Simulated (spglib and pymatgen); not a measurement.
Space group P-43m (No. 215); a = 5.760 Å, b = 5.760 Å, c = 5.760 Å, α = 90.00°, β = 90.00°, γ = 90.00°

```tsv
atom	site	symmetry	x	y	z
Zn	1a	-43m	0.0000	0.0000	0.0000
Cd	3c	-42.m	0.0000	0.5000	0.5000
S	4e	.3m	0.2364	0.2364	0.2364
```

Task: Which lines does a powder of this crystal give with Cu Kα radiation (λ = 1.54184 Å)?

Result: Simulated powder pattern, Cu Kα, λ = 1.54184 Å (kinematic, ideal powder, no thermal factors, no anomalous dispersion; the 30 strongest lines at most, above 1 %, up to 2θ = 90°):

| 2θ (°) | I/Imax (%) | hkl |
|---|---|---|
| 15.38 | 1.4 | (100) |
| 21.82 | 2.3 | (110) |
| 26.81 | 100 | (111) |
| 31.06 | 21 | (200) |
| 34.83 | 2.3 | (210) |
| 38.28 | 1.5 | (211) |
| 44.49 | 56 | (220) |
| 52.71 | 43 | (311) |
| 55.25 | 5.8 | (222) |
| 64.74 | 8.6 | (400) |
| 71.39 | 17 | (331) |
| 73.54 | 7.3 | (420) |
| 81.95 | 17 | (422) |
| 88.14 | 13 | (511)+(333) |

Structure: Materials Project mp-1078780, relaxed with DFT. Analysis: spglib and pymatgen, 0.01 Å.
